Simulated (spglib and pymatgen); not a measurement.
## Cs2KFe(CN)6: a form to analyse

Input:

```cif
data_C12Cs4Fe2K2N12
_chemical_formula_sum 'K2 Cs4 Fe2 C12 N12'
_space_group_name_H-M_alt 'P 1'
_space_group_IT_number 1
_cell_length_a 7.75450
_cell_length_b 8.21964
_cell_length_c 13.64662
_cell_angle_alpha 90.000
_cell_angle_beta 124.373
_cell_angle_gamma 90.000
loop_
_space_group_symop_operation_xyz
  'x, y, z'
loop_
_atom_site_label
_atom_site_type_symbol
_atom_site_fract_x
_atom_site_fract_y
_atom_site_fract_z
_atom_site_occupancy
K1 K 0.50000 0.50000 0.00000 1
K2 K 0.50000 0.00000 0.50000 1
Cs1 Cs 0.27080 0.43260 0.25070 1
Cs2 Cs 0.72920 0.56740 0.74930 1
Cs3 Cs 0.72920 0.93260 0.24930 1
Cs4 Cs 0.27080 0.06740 0.75070 1
Fe1 Fe 0.00000 0.50000 0.50000 1
Fe2 Fe 0.00000 0.00000 0.00000 1
C1 C 0.90820 0.52290 0.33810 1
C2 C 0.09180 0.47710 0.66190 1
C3 C 0.09180 0.02290 0.16190 1
C4 C 0.90820 0.97710 0.83810 1
C5 C 0.23430 0.12440 0.03120 1
C6 C 0.76570 0.87560 0.96880 1
C7 C 0.76570 0.62440 0.46880 1
C8 C 0.23430 0.37560 0.53120 1
C9 C 0.83900 0.19550 0.96020 1
C10 C 0.16100 0.80450 0.03980 1
C11 C 0.16100 0.69550 0.53980 1
C12 C 0.83900 0.30450 0.46020 1
N1 N 0.85250 0.53970 0.23850 1
N2 N 0.14750 0.46030 0.76150 1
N3 N 0.14750 0.03970 0.26150 1
N4 N 0.85250 0.96030 0.73850 1
N5 N 0.38050 0.20010 0.05220 1
N6 N 0.61950 0.79990 0.94780 1
N7 N 0.61950 0.70010 0.44780 1
N8 N 0.38050 0.29990 0.55220 1
N9 N 0.73870 0.31520 0.93510 1
N10 N 0.26130 0.68480 0.06490 1
N11 N 0.26130 0.81520 0.56490 1
N12 N 0.73870 0.18480 0.43510 1
```

Q: Find the space group, the conventional cell and the occupied Wyckoff positions.

A: Monoclinic, point group 2/m, Pearson symbol mP32; the primitive cell holds 32 atoms. Sites, in one of the equivalent choices of origin:

Space group P2₁/c (No. 14); a = 7.7545 Å, b = 8.2196 Å, c = 13.6466 Å, α = 90.00°, β = 124.37°, γ = 90.00°

```csv
atom,site,symmetry,x,y,z
K,2d,-1,0.5000,0.0000,0.5000
Cs,4e,1,0.2708,0.4326,0.2507
Fe,2a,-1,0.0000,0.0000,0.0000
C,4e,1,0.0918,0.0229,0.1619
C,4e,1,0.2343,0.1244,0.0312
C,4e,1,0.1610,0.8045,0.0398
N,4e,1,0.1475,0.0397,0.2615
N,4e,1,0.3805,0.2001,0.0522
N,4e,1,0.2613,0.6848,0.0649
```

Coordinates from mp-505660 of the Materials Project (computed, not measured). (spglib and pymatgen; tolerance 0.01 Å.)
